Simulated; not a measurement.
# Input and output of a self-consistent single point for a (100) slab of PbS (cut from a parent of space group no. 225; 8 atoms in the cell) (unnamed code)

Method: PBEsol, default PAW files made with PBE (plane waves; the unnamed code).

Input:

Input for the unnamed code:
```yaml
crystal:
  lattice:
    - [4.17921300, 0.00000000, 0.00000000]
    - [-4.17921300, 4.17921300, 0.00000000]
    - [0.00000000, 0.00000000, 22.86550100]
  atoms:
    - { symbol: Pb, position_ang: [0.00000000, 0.00000000, 9.95520469] }
    - { symbol: Pb, position_ang: [-2.08960650, 2.08960650, 6.99999875] }
    - { symbol: Pb, position_ang: [0.00000000, 0.00000000, 15.86550225] }
    - { symbol: Pb, position_ang: [-2.08960650, 2.08960650, 12.91029631] }
    - { symbol: S, position_ang: [0.00000000, 0.00000000, 6.99999875] }
    - { symbol: S, position_ang: [-2.08960650, 2.08960650, 9.95520469] }
    - { symbol: S, position_ang: [0.00000000, 0.00000000, 12.91029631] }
    - { symbol: S, position_ang: [-2.08960650, 2.08960650, 15.86550225] }
basis:
  ecutwfc: 420.0
kpoints:
  mp_grid: { grid: [7, 7, 1] }
hamiltonian:
  xc: pbesol
  pseudopotentials: { kind: paw }
scf:
  occupations: { method: fermi_dirac, width: 0.02 }
output:
  forces: true
  eigenvalues: true
  stress: true
```

Output (repeated stretches shortened):

```
WARN dft: RAYON_NUM_THREADS=1 ignored (pool sized by the plan → 1); use --threads N
Pseudopotentials: kind: paw
Pseudopotential: Pb, paw, valence charge 14
Pseudopotential: S, paw, valence charge 6
Crystal: 8 atoms, lattice volume = 399.365 Å³
Basis set: ecut = 420 eV, 7741 PW (Γ), exchange–correlation on 60×80×320 points (8 copies of the dense FFT grid, shifted against one another)
Bands: 48, of which v1, the nominal top of the filled ones, is band 40 counted from 1 (39 counted from 0)
Symmetry: 16 space group operations
Space group: P4/nmm (ITA 129), of the structure as read, at distance tolerance 7.4e-5 Å
k-points: 10 of 49
PAW frozen core: Pb, regenerated for the run's functional, and the local potential with it
PAW frozen core: S, regenerated for the run's functional, and the local potential with it
Initial density: superposition of atomic densities (neutral atoms: chi_scale 0, normalization atom), corrected by the library's trained network
Initial wavefunctions: pseudopotential atomic-orbital guess
Eigensolver: davidson
Functional: x = pbesol(κ = 0.804, μ = 0.12345679012345678), c = pbesol(β = 0.046)
SCF iter   1: F=—  HF=-50563.010936 eV  |F-HF|=—  |Δ(HF+E_count)|=         —  Δρ=2.80e-3  dr2=6.95e-2  ethr=1.77e-3  ⟨swp⟩=8.7  Hψ=2248  notcnv=0
all-band conjugate gradients solve this SCF's bands
preconditioner: auto → Resta (q_TF=auto, 2.087 Å⁻¹)
SCF iter   2: F=—  HF=-50562.995994 eV  |F-HF|=—  |Δ(HF+E_count)|=   1.49e-2  Δρ=8.79e-4  dr2=1.02e-2  ethr=8.69e-5  ⟨swp⟩=3.2  Hψ=802  notcnv=0  defer=24
SCF iter   3: F=—  HF=-50562.995157 eV  |F-HF|=—  |Δ(HF+E_count)|=   8.37e-4  Δρ=4.46e-4  dr2=3.62e-3  ethr=1.27e-5  ⟨swp⟩=2.6  Hψ=628  notcnv=0  defer=24
SCF iter   4: F=—  HF=-50562.994755 eV  |F-HF|=—  |Δ(HF+E_count)|=   4.02e-4  Δρ=2.12e-4  dr2=3.36e-4  ethr=4.52e-6  ⟨swp⟩=2.1  Hψ=559  notcnv=0  defer=24
SCF iter   5: F=—  HF=-50562.994772 eV  |F-HF|=—  |Δ(HF+E_count)|=   1.69e-5  Δρ=5.96e-5  dr2=2.02e-5  ethr=4.20e-7  ⟨swp⟩=2.1  Hψ=641  notcnv=0  defer=24
SCF iter   6: F=—  HF=-50562.994768 eV  |F-HF|=—  |Δ(HF+E_count)|=   3.66e-6  Δρ=1.70e-5  dr2=1.43e-6  ethr=2.52e-8  ⟨swp⟩=2.1  Hψ=706  notcnv=0  defer=24
SCF iter   7: F=—  HF=-50562.994770 eV  |F-HF|=—  |Δ(HF+E_count)|=   1.15e-6  Δρ=5.66e-6  dr2=1.56e-7  ethr=1.79e-9  ⟨swp⟩=2.0  Hψ=792  notcnv=0  defer=24
SCF iter   8: F=-50562.994770 eV  HF=-50562.994770 eV  |F-HF|=4.37e-11  |Δ(HF+E_count)|=   1.42e-7  Δρ=1.20e-6  dr2=7.29e-9  ethr=1.25e-10  ⟨swp⟩=19.2  Hψ=2512  notcnv=0
SCF 1 converged in 8 iterations: F = -50562.994770 eV  dr2 = 7.29e-9
SCF converged after 8 iterations
Free energy (F): -50562.994770 eV
Harris-Foulkes:  -50562.994770 eV  (|F-HF|=4.37e-11)
Internal energy: -50562.994770 eV  (E = F + TS)
E sigma→0 (E₀):  -50562.994770 eV
Fermi energy:    2.577871 eV
--- Per-component energies (eV) ---
  E_band       = -702.557015
  E_kinetic    = 1570.206888
  E_local      = -35827.288366  (includes V_loc(G=0)·N_el)
  E_nonlocal   = 1523.094712
  E_hartree    = 17127.869863
  E_xc         = -1259.953906
  E_vxc        = -878.751453  (∫ρ·V_xc dr)
  E_paw        = -43350.128672  (= ΣΔE_a)
  E_vpaw       = -1345.555931  (= ΣTr[D̂ρ^β])
  E_aug_tail   = 0.000199  (compensation charges beyond the density's cutoff)
  E_ewald      = 9652.708248
  E_core_change = 0.496264  (= ΣΔE_core)
  E_smearing   = -0.000000  (= −TS)
  E_closure    = 0.000000  (closes the sum)
  Σ components = -50562.994770   (vs F -50562.994770, Δ=0.00e0)
--- Forces (eV/Å), atoms counted from 1 ---
  atom   1  Pb     0.00000000     0.00000000    -0.40158352
  atom   2  Pb     0.00000000     0.00000000     0.39831375
  atom   3  Pb     0.00000000     0.00000000    -0.39831375
  atom   4  Pb     0.00000000     0.00000000     0.40158352
  atom   5  S      0.00000000     0.00000000     0.29786382
  atom   6  S      0.00000000     0.00000000    -0.45445335
  atom   7  S      0.00000000     0.00000000     0.45445335
  atom   8  S      0.00000000     0.00000000    -0.29786382
  max |Σ_I F_I| component: 1.11e-16 eV/Å
--- Stress (GPa, compression-positive) ---
       -0.729642       0.000000       0.000000
        0.000000      -0.729642       0.000000
        0.000000       0.000000      -1.461266
  P = ⅓ Tr σ = -0.9735 GPa (-9.735 kbar)
  The stress holds the Pulay correction. Without it, at fixed plane waves, as pw.x and ABINIT print it: P = -0.9807 GPa
--- Band table (eV; the first three rows and the last of 10) ---
  k-point 0: bands = ["-14.6047", "-14.5958", "-14.4952", "-14.4952", "-14.4949", "-14.4949", "-14.4727", "-14.4726", "-14.4527", "-14.4316", "-14.4315", "-14.3959", "-14.3821", "-14.3750", "-14.3569", "-14.3486", "-14.3486", "-14.3431", "-14.3159", [...]
  k-point 1: bands = ["-14.5951", "-14.5876", "-14.4981", "-14.4980", "-14.4948", "-14.4948", "-14.4657", "-14.4656", "-14.4431", "-14.4376", "-14.4374", "-14.3883", "-14.3791", "-14.3686", "-14.3629", "-14.3553", "-14.3500", "-14.3408", "-14.3209", [...]
  k-point 2: bands = ["-14.5747", "-14.5705", "-14.5046", "-14.5045", "-14.4945", "-14.4941", "-14.4509", "-14.4504", "-14.4490", "-14.4487", "-14.4225", "-14.3807", "-14.3754", "-14.3703", "-14.3700", "-14.3514", "-14.3493", "-14.3355", "-14.3306", [...]
  k-point 9: bands = ["-14.5625", "-14.5596", "-14.5475", "-14.5452", "-14.5094", "-14.5093", "-14.5090", "-14.5087", "-14.4646", "-14.4640", "-14.3997", "-14.3997", "-14.3668", "-14.3661", "-14.3424", "-14.3400", "-14.3231", "-14.3217", "-14.3147", [...]
```

The run converged in 8 iterations.

The starting cell has typed, rounded lattice constants, without a prior relaxation at this level. The slab is cut from that crystal, and its faces are unrelaxed. Its lattice was rescaled by up to half a per cent. Spin-orbit coupling is off. Spin polarisation is off, though cut faces can carry moments; a gap of a slab can lie between surface states. Another mesh or the band path of this cell gives a smaller gap, so this value is not converged in the mesh.
